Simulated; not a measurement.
# Lattice dynamics of (SrS)1(CaSe)2 [001] superlattice, started as rocksalt type, part 3 of 3

Wanted: phonon frequencies of (SrS)1(CaSe)2 [001] superlattice, started as rocksalt type and what follows from them.

DFT PBEsol, scalar-relativistic, plane waves, PAW.

So far. Step 3 (Relaxing to small forces for the phonons): The largest force component left is 0.63 meV/Å and the pressure is 0.001 GPa, within the tolerances set. The cell now holds 25.73 Å³/atom. The relaxed cell has a = 4.174, c = 17.721 Å (conventional setting).

The structure was built from a prototype and need not be the compound's stable phase.

## (4) Linear response at the zone centre (continued)

Transverse modes. Infrared lines, with heights relative to the strongest:

| position (cm⁻¹) | relative intensity |
| --- | --- |
| 73 | 2.1 |
| 74 | 0.0 |
| 153 | 0.0 |
| 157 | 3.0 |
| 174 | 76 |
| 177 | 100 |
| 179 | 0.0 |
| 184 | 0.0 |
| 193 | 5.3 |
| 209 | 65 |

Activity x (w_L - w)^4 (n + 1)/w, 532 nm, 300 K; the tensors are static ones, while 532 nm light lies above the computed direct gap, where resonance would change the heights; modes without the macroscopic field alone. Raman lines, with heights relative to the strongest:

| position (cm⁻¹) | relative intensity |
| --- | --- |
| 73 | 0.0 |
| 74 | 45 |
| 153 | 18 |
| 157 | 0.0 |
| 174 | 0.0 |
| 177 | 0.0 |
| 179 | 5.8 |
| 184 | 100 |
| 193 | 0.0 |
| 209 | 0.0 |

Before it was imposed, the acoustic sum rule was missed by 1.8e-4 eV/Å² and the charge sum rule by 0.019 e. Small misses are needed for a sound result but don't prove that mesh and cutoff are converged. The lowest optical mode is real, 72.7 cm⁻¹.

## (5) Isotope substitution, element Ca, natural mass 40.078 amu

An isotope changes the mass and not the force constants, so no new electronic calculation is needed; the shifts show which modes move this element.

The same force constants with the mass of Ca changed from 40.078 to 47.953 u (phonopy, no LO-TO term). Both lists are sorted by frequency; levels can cross, so a row need not hold one and the same mode. Modes under 3 cm⁻¹ are left out. Isotope shifts, by row:

| q | rank | natural mass (cm⁻¹) | changed mass (cm⁻¹) |
| --- | --- | --- | --- |
| 0 0 0 | 4 | 72.72 | 71.49 |
| 0 0 0 | 5 | 72.72 | 71.49 |
| 0 0 0 | 6 | 73.54 | 72.23 |
| 0 0 0 | 7 | 73.54 | 72.23 |
| 0 0 0 | 8 | 153.4 | 153.4 |
| 0 0 0 | 9 | 157.4 | 154.9 |
| 0 0 0 | 10 | 173.8 | 165.7 |
| 0 0 0 | 11 | 177 | 166.5 |
| 0 0 0 | 12 | 177 | 166.5 |
| 0 0 0 | 13 | 179.2 | 168 |
| 0 0 0 | 14 | 179.2 | 168.5 |
| 0 0 0 | 15 | 183.7 | 168.5 |
| 0 0 0 | 16 | 193.1 | 192.4 |
| 0 0 0 | 17 | 209.4 | 209.3 |
| 0 0 0 | 18 | 209.4 | 209.3 |

A mode of this element alone would shift by -8.58 %. The highest zone-centre frequency without the field goes from 209.4 to 209.3 cm⁻¹ (-0.0 %). The product of the frequency ratios over all optical modes at Γ is 0.623; the product rule, (m/m′)^(3k/2) (M′/M)^(3/2) with k = 2 such atoms and M the mass of the cell, gives 0.623.

## (6) Another isotope, element S, natural mass 32.06 amu

The same for S, from 32.06 to 33.97 u.

The same force constants with the mass of S changed from 32.060 to 33.968 u (phonopy, no LO-TO term). Both lists are sorted by frequency; levels can cross, so a row need not hold one and the same mode. Modes under 3 cm⁻¹ are left out. Isotope shifts, by row:

| q | rank | natural mass (cm⁻¹) | changed mass (cm⁻¹) |
| --- | --- | --- | --- |
| 0 0 0 | 4 | 72.72 | 72.46 |
| 0 0 0 | 5 | 72.72 | 72.46 |
| 0 0 0 | 6 | 73.54 | 73.54 |
| 0 0 0 | 7 | 73.54 | 73.54 |
| 0 0 0 | 8 | 153.4 | 153.4 |
| 0 0 0 | 9 | 157.4 | 157.3 |
| 0 0 0 | 10 | 173.8 | 172.8 |
| 0 0 0 | 11 | 177 | 177 |
| 0 0 0 | 12 | 177 | 177 |
| 0 0 0 | 13 | 179.2 | 179.2 |
| 0 0 0 | 14 | 179.2 | 179.2 |
| 0 0 0 | 15 | 183.7 | 183.7 |
| 0 0 0 | 16 | 193.1 | 189.3 |
| 0 0 0 | 17 | 209.4 | 204.7 |
| 0 0 0 | 18 | 209.4 | 204.7 |

A mode of this element alone would shift by -2.85 %. The highest zone-centre frequency without the field goes from 209.4 to 204.7 cm⁻¹ (-2.2 %). The product of the frequency ratios over all optical modes at Γ is 0.924; the product rule, (m/m′)^(3k/2) (M′/M)^(3/2) with k = 1 such atoms and M the mass of the cell, gives 0.924.

## (7) Another isotope, element Se, natural mass 78.971 amu

The same for Se, from 78.97 to 81.92 u.

The same force constants with the mass of Se changed from 78.971 to 81.917 u (phonopy, no LO-TO term). Both lists are sorted by frequency; levels can cross, so a row need not hold one and the same mode. Modes under 3 cm⁻¹ are left out. Isotope shifts, by row:

| q | rank | natural mass (cm⁻¹) | changed mass (cm⁻¹) |
| --- | --- | --- | --- |
| 0 0 0 | 4 | 72.72 | 72.37 |
| 0 0 0 | 5 | 72.72 | 72.37 |
| 0 0 0 | 6 | 73.54 | 72.58 |
| 0 0 0 | 7 | 73.54 | 72.58 |
| 0 0 0 | 8 | 153.4 | 150.7 |
| 0 0 0 | 9 | 157.4 | 156.8 |
| 0 0 0 | 10 | 173.8 | 173.2 |
| 0 0 0 | 11 | 177 | 176.1 |
| 0 0 0 | 12 | 177 | 176.1 |
| 0 0 0 | 13 | 179.2 | 178.2 |
| 0 0 0 | 14 | 179.2 | 178.2 |
| 0 0 0 | 15 | 183.7 | 183.7 |
| 0 0 0 | 16 | 193.1 | 192.6 |
| 0 0 0 | 17 | 209.4 | 209.4 |
| 0 0 0 | 18 | 209.4 | 209.4 |

A mode of this element alone would shift by -1.81 %. The highest zone-centre frequency without the field goes from 209.4 to 209.4 cm⁻¹ (+0.0 %). The product of the frequency ratios over all optical modes at Γ is 0.918; the product rule, (m/m′)^(3k/2) (M′/M)^(3/2) with k = 2 such atoms and M the mass of the cell, gives 0.918.

## (8) Another isotope, element Sr, natural mass 87.62 amu

The same for Sr, from 87.62 to 85.91 u.

A mode of this element alone would shift by +0.99 %. The highest zone-centre frequency without the field goes from 209.4 to 209.8 cm⁻¹ (+0.2 %). The product of the frequency ratios over all optical modes at Γ is 1.023; the product rule, (m/m′)^(3k/2) (M′/M)^(3/2) with k = 1 such atoms and M the mass of the cell, gives 1.023.

## (9) What came out

```
space group after relaxation (within 0.01 Å)            : I4/mmm
volume per atom                                         : 25.7 Å³
gap on the k-mesh                                       : 1.99 eV
highest optical mode at the zone centre (no LO-TO term) : 209 cm⁻¹
top of the zone-centre spectrum with the field          : 275 cm⁻¹
lowest optical zone-centre mode                         : 72.7 cm⁻¹
mean high-frequency dielectric constant                 : 5.51
mean static dielectric constant                         : 12.2
largest Born charge (third of the trace)                : -2.47 e
imaginary modes at Γ (the only wavevector solved)       : none
```

**Reading.** The structure is stable against zone-centre distortions, since no mode there is imaginary; other wavevectors were not solved, so zone-boundary instabilities are untested. Without the field, the optical modes at Γ span 73 to 209 cm⁻¹. No dispersion was computed. The highest mode in this list at Γ, 209.4 cm⁻¹, is mostly motion of S (79 % of the kinetic energy). With the macroscopic field of the longitudinal modes the top of the zone-centre spectrum lies at 275 cm⁻¹, against 209 cm⁻¹ without it. Lattice motion raises the mean dielectric constant from 5.506 to 12.17. The strongest infrared line is at 177 cm⁻¹. Averaged over orientations, the strongest Raman line at 532 nm and 300 K is at 184 cm⁻¹. The tensors are the static, non-resonant ones, while 532 nm light (2.33 eV) lies above the computed gap. The starting cell was built on a prototype and not taken from a measurement, so the phase need not exist. These are harmonic frequencies at zero temperature: anharmonic shifts, linewidths and thermal expansion are left out.

Measured cost of this study's runs, whether or not they are used above (PBEsol, SrCa2Se2S, 6 atoms, cutoff 420 eV), all on 4 threads of Arm Neoverse V1, shared host:

| run | k-mesh | wall time |
| --- | --- | --- |
| SCF | 4×4×4 | 2.4 s |
| cell relaxation | 6×6×6 | 24 s |
| cell relaxation | 8×8×8 | 14 s |
| DFPT phonons and Raman tensors | 8×8×8 | 48 min |

[Logs are printed without paths, hosts, clocks, repeated set-up lines and the standing remarks that a program may print on its own settings, such as how far it seeks lower states.]

[Hosts, paths, dates, database ids (printed as entryN), source tags and the programs' standing remarks are cut or masked in the printed files.]
